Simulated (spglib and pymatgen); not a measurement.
```cif
data_Hg12Na4
_chemical_formula_sum 'Na4 Hg12'
_space_group_name_H-M_alt 'Fm-3m'
_space_group_IT_number 225
_space_group_name_Hall '-F 4 2 3'
_cell_length_a 7.32216
_cell_length_b 7.32216
_cell_length_c 7.32216
_cell_angle_alpha 90.000
_cell_angle_beta 90.000
_cell_angle_gamma 90.000
loop_
_atom_site_label
_atom_site_type_symbol
_atom_site_symmetry_multiplicity
_atom_site_Wyckoff_symbol
_atom_site_fract_x
_atom_site_fract_y
_atom_site_fract_z
_atom_site_occupancy
Na1 Na 4 a 0.00000 0.00000 0.00000 1
Hg1 Hg 8 c 0.25000 0.25000 0.25000 1
Hg2 Hg 4 b 0.50000 0.50000 0.50000 1
```

Task: What layers does a cut along (001) meet, and what is the surface unit cell?

Result: Surface mesh 5.178 Å × 5.178 Å, angle 90.0°, area 26.81 Å². The stacking repeats (up to a lateral shift) every 3.661 Å. Layers (atoms within 0.1 Å grouped), per mesh:

```
layer  height (Å)  atoms  gap to next (Å)
-----  ----------  -----  ---------------
1            0.00    Hg2             1.83
2            1.83  Hg Na             1.83
```

The structure is the DFT-relaxed one (GGA, GGA+U or r2SCAN) of Materials Project entry mp-1186142. (spglib and pymatgen; tolerance 0.01 Å.)
